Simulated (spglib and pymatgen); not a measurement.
Data:

```
CELL_PARAMETERS angstrom
      4.54391     0.00000     0.00000
      0.00000     5.53663     0.00000
     -1.88941     0.00000     6.31378
ATOMIC_POSITIONS crystal
  Pb 0.36554 0.75000 0.69810
  Pb 0.63446 0.25000 0.30190
  Se 0.91297 0.25000 0.84146
  Se 0.08703 0.75000 0.15854
  O  0.20216 0.98591 0.33287
  O  0.79784 0.01409 0.66713
  O  0.79784 0.48591 0.66713
  O  0.20216 0.51409 0.33287
  O  0.70114 0.75000 0.11765
  O  0.29886 0.25000 0.88235
```

Task: Reduce this cell to its standard setting and name the space group.

Result: Monoclinic, point group 2/m, Pearson symbol mP10; the primitive cell holds 10 atoms. Sites, in one of the equivalent choices of origin:

Space group P2₁/m (No. 11); a = 4.5439 Å, b = 5.5366 Å, c = 6.5904 Å, α = 90.00°, β = 106.66°, γ = 90.00°

| atom | site | symmetry | x | y | z |
|---|---|---|---|---|---|
| Pb | 2e | m | 0.6345 | 0.2500 | 0.3019 |
| Se | 2e | m | 0.0870 | 0.7500 | 0.1585 |
| O | 4f | 1 | 0.2022 | 0.5141 | 0.3329 |
| O | 2e | m | 0.2989 | 0.2500 | 0.8823 |

Structure: Materials Project mp-20716, relaxed with DFT. Worked out with spglib and pymatgen to 0.01 Å.
